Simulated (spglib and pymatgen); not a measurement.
## Bi12PbO20: one structure

```cif
data_Bi24O40Pb2
_chemical_formula_sum 'Bi24 Pb2 O40'
_space_group_name_H-M_alt 'I23'
_space_group_IT_number 197
_space_group_name_Hall 'I 2 2 3'
_cell_length_a 10.25943
_cell_length_b 10.25943
_cell_length_c 10.25943
_cell_angle_alpha 90.000
_cell_angle_beta 90.000
_cell_angle_gamma 90.000
loop_
_atom_site_label
_atom_site_type_symbol
_atom_site_symmetry_multiplicity
_atom_site_Wyckoff_symbol
_atom_site_fract_x
_atom_site_fract_y
_atom_site_fract_z
_atom_site_occupancy
Bi1 Bi 24 f 0.01411 0.17607 0.32110 1
Pb1 Pb 2 a 0.00000 0.00000 0.00000 1
O1 O 24 f 0.13295 0.24667 0.49001 1
O2 O 8 c 0.38307 0.38307 0.38307 1
O3 O 8 c 0.18619 0.18619 0.18619 1
```

Problem. With the formal charges Bi +3, Pb +4, O -2, give the electrostatic site potentials and the Ewald energy per formula unit.

Solution. Ewald energy -1013.49 eV per Bi12PbO20 (-97787 kJ/mol). Potentials: Bi (24f) -30.00 V, Pb (2a) -34.32 V, O (24f) 19.08 V, O (8c at 0.383, 0.383, 0.383) 24.03 V, O (8c at 0.186, 0.186, 0.186) 19.91 V (zero of potential: the cell average). This is the point-charge term alone, without repulsion, polarisation or covalency.

Structure: Materials Project mp-667342, relaxed with DFT. Worked out with spglib and pymatgen to 0.01 Å.
